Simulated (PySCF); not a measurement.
Gas-phase reaction: (CH3)2SiH2 + 4 C2H3 (vinyl) ⇌ Si(CH3)4 + 2 C3H4 (propyne)

Method: PySCF energies (xtb for GFN2) plus ideal-gas RRHO corrections (1 bar). † marks an energy on the PBE0/def2-TZVP geometry and frequencies; other levels use their own. 6-31G* has spherical d functions here. Open shells (unrestricted): C2H3 (vinyl) (multiplicity 2); the rest are closed-shell singlets. GFN2 has no spin-polarisation term. B3LYP is the form with VWN-RPA correlation. The harmonic model lacks anharmonicity and excited electronic states, which grow with temperature; levels with a mode under 35 cm⁻¹ are left out. Internal rotation in (CH3)2SiH2, Si(CH3)4 is treated as a harmonic vibration of one conformer, which makes the entropy rough.

ΔH° and ΔS° at 298 K: B3LYP/6-31G* -883 kJ, -379 J/K; B3LYP/def2-TZVP† -865 kJ, -382 J/K; BLYP/def2-TZVP† -838 kJ, -382 J/K; GFN2-xTB -1059 kJ, -367 J/K; M06-2X/def2-TZVP† -946 kJ, -382 J/K.

Question: With the heat capacities included, give log10 K (1 bar) at 500, 600, 800, 2000, 2500 K from B3LYP/6-31G*, B3LYP/def2-TZVP†, BLYP/def2-TZVP†, GFN2-xTB, M06-2X/def2-TZVP†.

Answer: 
```json
[
 {"T (K)": "500", "B3LYP/6-31G*": "72.5", "B3LYP/def2-TZVP†": "70.5", "BLYP/def2-TZVP†": "67.6", "GFN2-xTB": "91.4", "M06-2X/def2-TZVP†": "78.9"},
 {"T (K)": "600", "B3LYP/6-31G*": "57.1", "B3LYP/def2-TZVP†": "55.4", "BLYP/def2-TZVP†": "53.1", "GFN2-xTB": "72.9", "M06-2X/def2-TZVP†": "62.4"},
 {"T (K)": "800", "B3LYP/6-31G*": "38.0", "B3LYP/def2-TZVP†": "36.7", "BLYP/def2-TZVP†": "34.9", "GFN2-xTB": "49.9", "M06-2X/def2-TZVP†": "41.9"},
 {"T (K)": "2000", "B3LYP/6-31G*": "3.8", "B3LYP/def2-TZVP†": "3.2", "BLYP/def2-TZVP†": "2.5", "GFN2-xTB": "8.7", "M06-2X/def2-TZVP†": "5.3"},
 {"T (K)": "2500", "B3LYP/6-31G*": "-0.6", "B3LYP/def2-TZVP†": "-1.1", "BLYP/def2-TZVP†": "-1.7", "GFN2-xTB": "3.3", "M06-2X/def2-TZVP†": "0.6"}
]
```
